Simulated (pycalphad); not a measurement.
# Phase fractions of Cu-76.52Zn (wt.%)

CALPHAD calculation (pycalphad, COST 507 light-alloy database (1999)), 1 atm. The data set is of 1999 and partly superseded. Amounts are mole fractions of atoms. Kinetics are ignored, which matters at the lower temperatures.

| T (K) | liquid | CUZN_GAMMA | bcc | hcp |
|---|---|---|---|---|
| 1025 | 1.000 | - | - | - |
| 975 | 0.672 | 0.328 | - | - |
| 925 | 0.131 | - | 0.869 | - |
| 875 | - | - | 1.000 | - |
| 825 | - | ___ | - | ___ |
| 775 | - | ___ | - | ___ |
| 725 | - | 0.232 | - | 0.768 |
| 675 | - | 0.244 | - | 0.756 |
| 625 | - | 0.253 | - | 0.747 |
| 575 | - | 0.261 | - | 0.739 |
| 525 | - | 0.268 | - | 0.732 |
| 475 | - | 0.273 | - | 0.727 |
| 425 | - | 0.277 | - | 0.723 |
| 375 | - | 0.280 | - | 0.720 |

### Question
Some entries are withheld; supply them.

### Answer

- 825, CUZN_GAMMA: 0.203
- 825, hcp: 0.797
- 775, CUZN_GAMMA: 0.218
- 775, hcp: 0.782

Database names, with the compositions (at.%) that they take in these runs: CUZN_GAMMA: Zn 64-69 Cu 31-36. In Cu-Zn the hcp model also describes the ε phase near CuZn₄.
